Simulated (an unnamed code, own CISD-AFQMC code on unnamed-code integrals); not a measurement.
CH2O, SMILES `[CH]O` (lower singlet; H–C–O–H torsion 0°) (charge 0, multiplicity 1). This singlet lies 0.96 eV below the relaxed triplet at the level composite: frozen-core CCSD(T) with HF/cc-pVQZ and the correlation energy extrapolated as X^-3 from cc-pVTZ and cc-pVQZ, plus CCSDT(Q) minus CCSD(T) in cc-pVDZ // PBE0-D3(BJ)/def2-TZVP (unnamed code).

Cartesian coordinates (Å):
```xyz
4

C      0.6100     0.5630    -0.0012
O     -0.6796     0.4099    -0.0088
H      1.0679    -0.4617     0.0120
H     -0.9982    -0.5112    -0.0021
```
Charge 0, spin multiplicity 1.

Frozen-core correlation energies in cc-pVDZ at a geometry from PBE0-D3(BJ)/def2-TZVP, on an HF energy of -113.79201 Ha (<S^2> = 0.00, restricted and unstable towards unrestricted orbitals). Wave-function levels are from the unnamed code, the walk from an own CISD-AFQMC code on the unnamed code integrals (time step 0.005/Ha, trial state from CCSD amplitudes, largest double 0.08).

```json
[
 {"level": "MP2", "correlation energy (mHa)": "-303.3"},
 {"level": "CCSD", "correlation energy (mHa)": "-326.7"},
 {"level": "CCSD(T)", "correlation energy (mHa)": "-335.7"},
 {"level": "CCSDTQ", "correlation energy (mHa)": "-337.1"}
]
```

Problem. What correlation energy does phaseless AFQMC give, and where does it lie among these levels?

Solution. -337.1 ± 0.4 mHa (one standard error). AFQMC minus each level: MP2 -33.9 mHa, CCSD -10.5 mHa, CCSD(T) -1.4 mHa, CCSDTQ -0.0 mHa.
